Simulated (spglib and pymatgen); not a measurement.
## Ho$_{3}$Pt: one structure

```
CELL_PARAMETERS angstrom
      6.98989     0.00000     0.00000
      0.00000     9.57238     0.00000
      0.00000     0.00000     6.43092
ATOMIC_POSITIONS crystal
  Ho 0.67614 0.06235 0.31886
  Ho 0.32386 0.93765 0.68114
  Ho 0.82386 0.93765 0.81886
  Ho 0.17614 0.06235 0.18114
  Ho 0.17614 0.43765 0.18114
  Ho 0.82386 0.56235 0.81886
  Ho 0.32386 0.56235 0.68114
  Ho 0.67614 0.43765 0.31886
  Ho 0.52828 0.25000 0.86590
  Ho 0.47172 0.75000 0.13410
  Ho 0.97172 0.75000 0.36590
  Ho 0.02828 0.25000 0.63410
  Pt 0.88565 0.25000 0.05015
  Pt 0.11435 0.75000 0.94985
  Pt 0.61435 0.75000 0.55015
  Pt 0.38565 0.25000 0.44985
```

### Question
Convert this structure to an XYZ file.

### Answer

```xyz
16
Lattice="6.9899 0.0000 0.0000 0.0000 9.5724 0.0000 0.0000 0.0000 6.4309" Properties=species:S:1:pos:R:3 pbc="T T T"
Ho     4.7261     0.5968     2.0506
Ho     2.2637     8.9755     4.3804
Ho     5.7587     8.9755     5.2660
Ho     1.2312     0.5968     1.1649
Ho     1.2312     4.1894     1.1649
Ho     5.7587     5.3830     5.2660
Ho     2.2637     5.3830     4.3804
Ho     4.7261     4.1894     2.0506
Ho     3.6926     2.3931     5.5685
Ho     3.2973     7.1793     0.8624
Ho     6.7922     7.1793     2.3531
Ho     0.1977     2.3931     4.0778
Pt     6.1906     2.3931     0.3225
Pt     0.7993     7.1793     6.1084
Pt     4.2942     7.1793     3.5380
Pt     2.6957     2.3931     2.8929
```

The structure is the DFT-relaxed one (GGA, GGA+U or r2SCAN) of Materials Project entry mp-1188476. (spglib and pymatgen; tolerance 0.01 Å.)
